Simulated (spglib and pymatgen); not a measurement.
Space group C2/c (No. 15); a = 9.4378 Å, b = 6.3432 Å, c = 8.0464 Å, α = 90.00°, β = 92.65°, γ = 90.00°

| atom | site | symmetry | x | y | z |
|---|---|---|---|---|---|
| Ba | 4e | 2 | 0.0000 | 0.2270 | 0.2500 |
| O | 8f | 1 | 0.1650 | 0.0451 | 0.5346 |
| O | 8f | 1 | 0.3056 | 0.3561 | 0.3275 |
| O | 8f | 1 | 0.4563 | 0.0618 | 0.0425 |

Expand the sites to the full conventional cell.

28 atoms, in fractional coordinates:

```csv
atom,x,y,z
Ba,0.0000,0.2270,0.2500
Ba,0.0000,0.7730,0.7500
Ba,0.5000,0.2730,0.7500
Ba,0.5000,0.7270,0.2500
O,0.1650,0.0451,0.5346
O,0.1650,0.9549,0.0346
O,0.3350,0.4549,0.4654
O,0.3350,0.5451,0.9654
O,0.6650,0.4549,0.0346
O,0.6650,0.5451,0.5346
O,0.8350,0.0451,0.9654
O,0.8350,0.9549,0.4654
O,0.1944,0.1439,0.6725
O,0.1944,0.8561,0.1725
O,0.3056,0.3561,0.3275
O,0.3056,0.6439,0.8275
O,0.6944,0.3561,0.1725
O,0.6944,0.6439,0.6725
O,0.8056,0.1439,0.8275
O,0.8056,0.8561,0.3275
O,0.0437,0.4382,0.9575
O,0.0437,0.5618,0.4575
O,0.4563,0.0618,0.0425
O,0.4563,0.9382,0.5425
O,0.5437,0.0618,0.4575
O,0.5437,0.9382,0.9575
O,0.9563,0.4382,0.5425
O,0.9563,0.5618,0.0425
```

Coordinates from mp-1182169 of the Materials Project (computed, not measured). Worked out with spglib and pymatgen to 0.01 Å.
